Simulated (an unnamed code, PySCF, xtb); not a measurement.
Homolysis of single bonds, series Al Cl-H. Isolated molecules, 0 K electronic values unless said otherwise. Strings in code marks are SMILES.

Quantity: homolytic bond dissociation enthalpy at 298 K (no spin–orbit term), in kcal/mol. Enthalpy corrections at 298 K come from GFN2-xTB frequencies (xtb).

Level 1: B3LYP/3-21G // TPSSh-D3(BJ)/def2-TZVP (PySCF)
Level 2: BP86/6-31G* // TPSSh-D3(BJ)/def2-TZVP (PySCF)
Level 3: PBE/6-31G* // TPSSh-D3(BJ)/def2-TZVP (PySCF)
Level 4: HF/cc-pVTZ // TPSSh-D3(BJ)/def2-TZVP (unnamed code)

```tsv
species	level 2	level 3	level 4
Cl–Al bond of `[Cl][AlH][Cl]`, giving `[AlH][Cl]` and `[Cl]`	111.3	112.4	91.0
Cl–Al bond of `[Cl][Al]([Cl])[Cl]`, giving `[Cl]` and `[Cl][Al][Cl]`	107.9	109.2	88.6
Al–Cl bond of `[AlH2][Cl]`, giving `[AlH2]` and `[Cl]`	113.9	114.8	92.7
```

**Question.** What does level 1 give for each?

**Answer.** 
- Cl–Al bond of `[Cl][AlH][Cl]`, giving `[AlH][Cl]` and `[Cl]`: 98.6
- Cl–Al bond of `[Cl][Al]([Cl])[Cl]`, giving `[Cl]` and `[Cl][Al][Cl]`: 94.1
- Al–Cl bond of `[AlH2][Cl]`, giving `[AlH2]` and `[Cl]`: 102.5
